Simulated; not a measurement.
Input for the program: R-revPBE/def2-TZVPP on C3H4N2 (SMILES c1cn[nH]c1).

Input for the program:
```yaml
crystal:
  periodic: [false, false, false]
  atoms:
    - {symbol: C, position_ang: [-0.81785037, 0.59538878, -0.07898503]}
    - {symbol: C, position_ang: [-0.92023423, -0.81033238, -0.02855696]}
    - {symbol: N, position_ang: [0.27116521, -1.38652503, 0.07461933]}
    - {symbol: N, position_ang: [1.13823271, -0.35945452, 0.09079073]}
    - {symbol: C, position_ang: [0.53315300, 0.84831659, 0.00111605]}
    - {symbol: H, position_ang: [-1.61079234, 1.31767425, -0.16147057]}
    - {symbol: H, position_ang: [-1.80770269, -1.42128545, -0.06302720]}
    - {symbol: H, position_ang: [2.12152089, -0.55193887, 0.16443026]}
    - {symbol: H, position_ang: [1.09250784, 1.76815666, 0.00108337]}
basis:
  gaussian:
    orbitals: def2-TZVPP
hamiltonian:
  xc: {name: revPBE}
scf: {lower_state_search: off}
```

The head of its log:

```
WARN dft: RAYON_NUM_THREADS=2 ignored (pool sized by the plan → 2); use --threads N
Functional definition: revPBE
these checks for a lower state are left out or cut short: stability, starts, cluster_reference, orbital_swaps, neighbouring_geometries, increment
integrals: 0.10 GiB planned
1086 factors; their error is unknown
mean field: 0.92 GiB planned
mean field evaluation 1: about -6146.0669 eV, gradient 6.5e1 eV
mean field evaluation 2: about -6130.9739 eV, gradient 1.0e2 eV
```

Question: Give the final energy of this run.

Answer: -226.2334 hartree.
